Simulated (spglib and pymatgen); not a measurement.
Space group R-3, hexagonal axes (No. 148); a = b = 5.602 Å, c = 26.370 Å, α = β = 90.00°, γ = 120.00°

| atom | site | symmetry | x | y | z |
|---|---|---|---|---|---|
| La | 6c | 3. | 0.0000 | 0.0000 | 0.1343 |
| La | 6c | 3. | 0.0000 | 0.0000 | 0.2874 |
| Ti | 3a | -3. | 0.0000 | 0.0000 | 0.0000 |
| Ti | 6c | 3. | 0.0000 | 0.0000 | 0.4244 |
| O | 18f | 1 | 0.0914 | 0.3277 | 0.2111 |
| O | 18f | 1 | 0.1021 | 0.3324 | 0.0412 |

### Question
With the formal charges La +3, Ti +4, O -2, give the electrostatic site potentials and the Ewald energy per formula unit.

### Answer
Ewald energy -712.59 eV per La4Ti3O12 (-68755 kJ/mol). Potentials: La (6c at 0.000, 0.000, 0.134) -30.58 V, La (6c at 0.000, 0.000, 0.287) -27.70 V, Ti (3a) -42.85 V, Ti (6c) -45.32 V, O (18f at 0.091, 0.328, 0.211) 20.33 V, O (18f at 0.102, 0.332, 0.041) 24.80 V (zero of potential: the cell average). This is the point-charge term alone, without repulsion, polarisation or covalency.

Structure: Materials Project mp-3249, relaxed with DFT. By spglib and pymatgen, symprec 0.01 Å.
